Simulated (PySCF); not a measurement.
Gas-phase reaction: 2 AlO + 6 F = 2 AlF₃ + O₂

Computed with PySCF and rigid-rotor harmonic-oscillator thermochemistry at 1 bar. The comparison is the NASA 1993 polynomial table, which mixes measured and estimated data. † marks an energy on the PBE0/def2-TZVP geometry and frequencies; other levels use their own. Open shells (unrestricted): AlO (multiplicity 2), F (multiplicity 2), O₂ (multiplicity 3); the rest are closed-shell singlets. Spin-orbit splitting is ignored; it lowers the true energy and changes the entropy of F. The table's entry may be an old estimate for AlO, AlF₃ (not checked at source).

PBE/def2-SVP gives ΔH°(298 K) = -3063.5 kJ.

What does ωB97X-V/def2-TZVP† give, and where does the table lie?

ωB97X-V/def2-TZVP†: -3045.1 kJ. Table: -3028.9 kJ.
